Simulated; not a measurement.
Molecule: SiBr₃ (charge 0, doublet). It need not be the lowest isomer of its formula. 
Structure (B3LYP-D3(BJ)/def2-TZVP minimum search):
```xyz
4

Si     0.0168    -0.0327     0.6426
Br     2.0884    -0.2923    -0.1553
Br    -0.7880     1.9619     0.0345
Br    -1.3071    -1.6565    -0.1362
```
Charge 0, spin multiplicity 2.

Basis-set convergence of Hartree-Fock and MP2 correlation energies (hartree) with the program. Valence correlation only, unless marked. Open shells are spin-unrestricted. No spin-orbit coupling. Frozen are the shells of the preceding noble gas and the d and f shells that filled before the atom's block. No relativistic terms.

| basis | functions | E(HF) | E(corr, MP2) |
|---|---|---|---|
| def2-SVP | 114 | -8005.25155 | -0.42875 |
| def2-TZVPP | 186 | -8006.30600 | -0.57154 |
| def2-QZVPP | 337 | -8006.46273 | -0.63362 |

Extrapolating the two largest sets (X = 3 and 4) as X^-3: E(corr) = (64·(-0.63362) - 27·(-0.57154))/37 = -0.6789 Eh, an estimate of the basis-set limit. The largest set recovers 93.3 % of it, the smallest 63.2 %.
